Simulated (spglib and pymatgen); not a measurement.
## MgPb$_{2}$WO$_{6}$: one structure

```
MgPb2WO6
1.0
    0.00000     4.04258     4.04258
    4.04258     0.00000     4.04258
    4.04258     4.04258     0.00000
Mg Pb W O
1 2 1 6
Cartesian
  4.04258   4.04258   4.04258
  6.06386   6.06386   6.06386
  2.02129   2.02129   2.02129
  0.00000   0.00000   0.00000
  4.04258   6.13105   4.04258
  4.04258   1.95410   4.04258
  1.95410   4.04258   4.04258
  6.13105   4.04258   4.04258
  4.04258   4.04258   6.13105
  4.04258   4.04258   1.95410
```

Problem. Give the reciprocal lattice vectors (with 2π) and the volume of the Brillouin zone.

Solution. rows in 1/Å:
```
-0.7771   0.7771   0.7771
 0.7771  -0.7771   0.7771
 0.7771   0.7771  -0.7771
```

Zone volume 1.877 Å⁻³.

Problem. Reduce the Γ-centred 8×8×8 Monkhorst–Pack mesh by symmetry and time reversal: how many points are left?

Solution. 29 of 512.

Problem. Give a standard band path and its points in this reciprocal basis.

Solution. This is not unique; one that fits is the path of Hinuma et al. (seekpath, lattice type cF2): Γ–X, X–U, K–Γ, Γ–L, L–W, W–X.

| point | k1 | k2 | k3 |
|---|---|---|---|
| Γ | 0.0000 | 0.0000 | 0.0000 |
| X | 0.5000 | 0.0000 | 0.5000 |
| U | 0.6250 | 0.2500 | 0.6250 |
| K | 0.3750 | 0.3750 | 0.7500 |
| L | 0.5000 | 0.5000 | 0.5000 |
| W | 0.5000 | 0.2500 | 0.7500 |

Structure: Materials Project mp-20056, relaxed with DFT. Worked out with spglib and pymatgen to 0.01 Å.
